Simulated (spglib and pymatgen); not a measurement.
Space group Pm-3n (No. 223); a = 6.7059 Å, b = 6.7059 Å, c = 6.7059 Å, α = 90.00°, β = 90.00°, γ = 90.00°

| atom | site | symmetry | x | y | z |
|---|---|---|---|---|---|
| Sm | 2a | m-3. | 0.0000 | 0.0000 | 0.0000 |
| Pd | 6d | -4m.2 | 0.0000 | 0.2500 | 0.5000 |
| S | 8e | .32 | 0.2500 | 0.2500 | 0.2500 |

Question: Generate every atomic position in the conventional cell.

Answer: 16 atoms, in fractional coordinates:

| atom | x | y | z |
|---|---|---|---|
| Sm | 0.0000 | 0.0000 | 0.0000 |
| Sm | 0.5000 | 0.5000 | 0.5000 |
| Pd | 0.0000 | 0.2500 | 0.5000 |
| Pd | 0.0000 | 0.7500 | 0.5000 |
| Pd | 0.2500 | 0.5000 | 0.0000 |
| Pd | 0.5000 | 0.0000 | 0.2500 |
| Pd | 0.5000 | 0.0000 | 0.7500 |
| Pd | 0.7500 | 0.5000 | 0.0000 |
| S | 0.2500 | 0.2500 | 0.2500 |
| S | 0.2500 | 0.2500 | 0.7500 |
| S | 0.2500 | 0.7500 | 0.2500 |
| S | 0.2500 | 0.7500 | 0.7500 |
| S | 0.7500 | 0.2500 | 0.2500 |
| S | 0.7500 | 0.2500 | 0.7500 |
| S | 0.7500 | 0.7500 | 0.2500 |
| S | 0.7500 | 0.7500 | 0.7500 |

Coordinates from mp-1106349 of the Materials Project (computed, not measured). Worked out with spglib and pymatgen to 0.01 Å.
